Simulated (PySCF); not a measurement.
SMILES [SiH]([SiH3])([SiH3])OC (GFN2-xTB optimised geometry):

```
15

Si     0.046    -0.680     1.743
Si    -2.214    -1.131     1.734
Si     1.028     0.502     0.000
O      0.134     0.176     3.137
C      1.265     0.741     3.714
H      0.863    -1.909     1.937
H     -2.500    -1.927     0.534
H     -2.734    -1.903     2.866
H     -3.062     0.062     1.639
H      2.500     0.502     0.000
H      0.665     1.927     0.000
H      0.621    -0.028    -1.304
H      1.978    -0.034     4.007
H      1.760     1.422     3.015
H      0.957     1.297     4.600
```

Computed with CAM-B3LYP/def2-TZVP (PySCF 2.14.0).

### Question
What are the frontier orbital energies and the dipole moment?

### Answer
HOMO-2 -10.64 eV, HOMO-1 -9.50 eV, HOMO -9.02 eV, LUMO 0.21 eV, LUMO+1 0.79 eV; dipole moment 1.20 D.

On the same geometry PBE/def2-TZVP (PySCF) gives HOMO-2 -7.80 eV, HOMO-1 -6.84 eV, HOMO -6.43 eV, LUMO -1.72 eV, LUMO+1 -1.12 eV; dipole moment 1.12 D.

Meta-Löwdin charges at CAM-B3LYP/def2-TZVP: Si1 0.57, Si2 0.25, Si3 0.21, O4 -0.63, C5 -0.11, H6 -0.12, H7 -0.10, H8 -0.08, H9 -0.08, H10 -0.08, H11 -0.09, H12 -0.08, H13 0.10, H14 0.10, H15 0.12.
